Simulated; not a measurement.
## HgS: one structure

Here is the system:

```
CELL_PARAMETERS angstrom
      3.46260     0.00000     0.00000
      0.00000     3.46260     0.00000
      0.00000     0.00000     3.46260
ATOMIC_POSITIONS crystal
  Hg 0.00000 0.00000 0.00000
  S  0.50000 0.50000 0.50000
```

### Question
What is the symmetry of this crystal? Give space group, standard cell and sites.

### Answer
Cubic, point group m-3m, Pearson symbol cP2, CsCl type structure; the primitive cell holds 2 atoms. Sites, in one of the equivalent choices of origin:

Space group Pm-3m (No. 221); a = 3.4626 Å, b = 3.4626 Å, c = 3.4626 Å, α = 90.00°, β = 90.00°, γ = 90.00°

| atom | site | symmetry | x | y | z |
|---|---|---|---|---|---|
| Hg | 1a | m-3m | 0.0000 | 0.0000 | 0.0000 |
| S | 1b | m-3m | 0.5000 | 0.5000 | 0.5000 |

Relaxed structure: PBE, not spin-polarised, no dispersion term. The cell is a decorated prototype, which may or may not be a known phase. (spglib and pymatgen; tolerance 0.01 Å.)
